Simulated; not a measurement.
Consider WS2 (1T sheet).

The cell holds 3 atoms: 1 W and 2 S. Its edges and angles: a = 3.205 Å, b = 3.205 Å, c = 29.617 Å, α = 90.0°, β = 90.0°, γ = 120.0°. Vacuum lies along c.

```xyz
3
Lattice="0.0000 2.2664 2.2664 2.2664 -2.2664 0.0000 17.0995 17.0995 -17.0995" Properties=species:S:1:pos:R:3
W     5.4584    5.4584   -5.4584
S     7.8816    5.6152   -5.6152
S     5.3017    5.3017   -3.0353
```

The structure was relaxed with PBE. The structure was generated from a model, not taken from a measurement. The runs that relaxed it are not among those shown. The program's search for lower electronic states was switched off, so nothing shows that the state found is the lowest. Spin-orbit coupling is left out unless a run names it. PAW set soft_2, made with PBE.

A constrained-RPA run (non-magnetic PBE; W t2g + anion p, bands v7 to c2, 6×6×1 mesh, medium accuracy) builds 9 functions on bands 9.8 eV wide, with 14.0 electrons in the window. The bare on-site interaction is 12.4 eV and the bare J 0.50 eV.

Q: What U and J survive the screening?

On the W t2g shell, U = 4.43 eV (36 % of the bare value), U′ = 3.65 eV, J = 0.36 eV.

The parent state is non-magnetic and the interaction static (zero frequency); U depends on the window and the orbitals, so it belongs to this model alone. Spin-orbit coupling, which is strong for atoms this heavy, is left out. A window that holds the anion p bands defines a model with explicit ligands; its U belongs to that model and is not the U of DFT+U.

Measured cost: 3.9 min on 4 threads of Arm Neoverse V1, shared host (SCF and constrained RPA, PBE, WS2, 3 atoms, k-mesh 12×12×1, cutoff 420 eV, screening k-mesh 6×6×1).

[Paths, hosts, dates, memory and timing lines, banners, echoed tables and standing remarks are left out of the program output.]

[Logs are printed without paths, hosts, clocks, repeated set-up lines and the standing remarks that a program may print on its own settings, such as how far it seeks lower states.]

[Runs of the session that timed out or met a known fault of the program may be left out.]

[Hosts, paths, dates, database ids (printed as entryN), source tags and the programs' standing remarks are cut or masked in the printed files.]
